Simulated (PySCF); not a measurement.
Gas-phase reaction: 3 SO3 + N2O ⇌ 3 SO2 + 2 NO2

Computed with PySCF and rigid-rotor harmonic-oscillator thermochemistry at 1 bar. The comparison is the NASA 1993 polynomial table, which mixes measured and estimated data. † marks an energy on the PBE0/def2-TZVP geometry and frequencies; other levels use their own. CCSD(T) freezes the core. 6-31G* has spherical d functions here. Open shells (unrestricted): NO2 (multiplicity 2); the rest are closed-shell singlets. B3LYP is the form with VWN-RPA correlation. CCSD(T) isn't extrapolated to the basis-set limit; its ΔH°(298 K) is 18.2 kJ in def2-SVP and 268.5 kJ in def2-TZVPP. The harmonic model lacks anharmonicity and excited electronic states, which grow with temperature; levels with a mode under 35 cm⁻¹ are left out. Warning, large T1 diagnostic: SO2 (CCSD(T)/def2-SVP†).

ΔH° and ΔS° at 298 K: table 284 kJ, 235 J/K; B3LYP/6-31G* 65 kJ, 232 J/K; B3LYP/def2-TZVP† 223 kJ, 235 J/K; CCSD(T)/def2-SVP† 18 kJ, 235 J/K.

**Question.** With the heat capacities included, give log10 K at 800, 1000, 1200, 1400, 2500 K for each.

**Answer.** 
| T (K) | table | B3LYP/6-31G* | B3LYP/def2-TZVP† | CCSD(T)/def2-SVP† |
|---|---|---|---|---|
| 800 | -6.3 | 7.8 | -2.4 | 11.0 |
| 1000 | -2.7 | 8.5 | 0.5 | 11.2 |
| 1200 | -0.3 | 9.0 | 2.3 | 11.2 |
| 1400 | 1.4 | 9.3 | 3.6 | 11.3 |
| 2500 | 5.7 | 9.9 | 6.9 | 11.2 |
Ten kJ in ΔG° is worth 0.65 decades in K at 800 K and 0.21 at 2500 K. Holding ΔH° and ΔS° at their 298 K values would give 6.3 (table), 10.8 (B3LYP/6-31G*), 7.6 (B3LYP/def2-TZVP†) at 2500 K.
